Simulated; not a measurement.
## Refining one setting for FeH4Cl2O2 (P1, 9 atoms in the cell)

```
FeH4(ClO)2
1.0
    3.78089    -4.28472     0.00000
    3.78089     4.28472     0.00000
   -0.73535     0.00000     3.64774
Fe H Cl O
1 4 2 2
Cartesian
  0.01251  -0.00774   0.00782
  2.49473  -1.60134   3.05878
  4.32370   1.63909   0.57829
  4.32599  -1.60939   0.55909
  2.48945   1.60127   3.09306
  1.35708   0.00542   2.11055
  5.46798  -0.01460   1.53115
  3.77454   2.19198  -0.01302
  3.79508  -2.20468   0.01749
```
Moments meant for the start (each program seeds them in its own way; μB, in the order of the atoms Fe H H H H Cl Cl O O): 4.0 0.0 0.0 0.0 0.0 0.0 0.0 0.0 0.0.

Level of theory: PBEsol, default PAW files made with PBE (plane waves).

The starting cell comes from a database of computed structures (which also holds hypothetical and non-ambient phases and stackings), without a prior relaxation at this level. Its atoms were displaced at random from the sites of space group no. 12. With one magnetic atom in the cell only a parallel order is possible. In the base run, forces exceed 1 eV/Å. The program's pressure includes its estimate of the finite-basis (Pulay) stress.

Held fixed: basis.ecutwfc = 420 eV; kpoints.mp_grid.grid = 4 4 6; hamiltonian.xc = pbesol; hamiltonian.pseudopotentials = {kind: paw} (the program's default PAW files); magnetization.spin_polarized = true; scf.occupations.method = fermi_dirac; scf.occupations.width = 0.01 eV.

ΔF is the free energy per atom less that of the last row (16).

The series runs over basis.ecutrho_ratio = 2; 3; 4; 5; 6; 8; 10; 12; 16.

Task: From which setting on does the pressure stay within 0.1 GPa of the last one?

Result: From basis.ecutrho_ratio = 3 on; the one before it is off by 0.25 GPa. The value it settles on is -2.83 GPa at this level of theory and with the other settings as held.

| basis.ecutrho_ratio | ΔF (meV/atom) | pressure (GPa) | largest force (eV/Å) | size of the net moment (μB/atom) | iterations |
|---|---|---|---|---|---|
| 2 | -1.58 | -2.58 | 2.044 | 0.44 | 45 |
| 3 | 0.03 | -2.84 | 2.043 | 0.44 | 30 |
| 4 | 0.00 | -2.83 | 2.043 | 0.44 | 31 |
| 5 | 0.00 | -2.83 | 2.043 | 0.44 | 33 |
| 6 | 0.00 | -2.83 | 2.043 | 0.44 | 43 |
| 8 | 0.00 | -2.83 | 2.043 | 0.44 | 35 |
| 10 | 0.00 | -2.83 | 2.043 | 0.44 | 35 |
| 12 | 0.00 | -2.83 | 2.043 | 0.44 | 34 |
| 16 | 0.00 | -2.83 | 2.043 | 0.44 | 32 |

Keys are those of the program.
